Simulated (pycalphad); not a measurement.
Computed with pycalphad from the COST 507 light-alloy database (1999), at 1 atm. The data set is of 1999 and partly superseded. Diffusion is slow at the low end, where real alloys seldom reach equilibrium.

Molar enthalpy of Cu-3.779Cr (wt.%) in equilibrium (SER reference):

```csv
T (K),H (kJ/mol),phases
2250,73.52,liquid
2170,70.94,liquid
2090,68.37,liquid
2010,65.79,liquid
1930,63.22,liquid
1850,60.65,liquid
1770,58.09,liquid
1690,55.53,liquid
1610,52.98,liquid
1570,51.71,liquid
1530,50.42,liquid + bcc
1450,46.92,liquid + bcc
1370,43.74,liquid + bcc
1330,29.23,fcc + bcc
1290,27.87,fcc + bcc
1210,25.26,fcc + bcc
1130,22.77,fcc + bcc
1050,20.37,fcc + bcc
970,18.04,fcc + bcc
890,15.75,fcc + bcc
810,13.50,fcc + bcc
730,11.29,fcc + bcc
650,9.11,fcc + bcc
570,6.97,fcc + bcc
```

Cooling from 1570 K to 1330 K, across the freezing range, releases 22.5 kJ/mol, or 357 J/g. The slope is 32 J/(mol K) in the liquid and 34 J/(mol K) just below the solidus, where it includes any heat of precipitation. Liquidus 1531 K, solidus 1348 K. Changes were sought between steps of 40 K, so a narrower field can be missed.
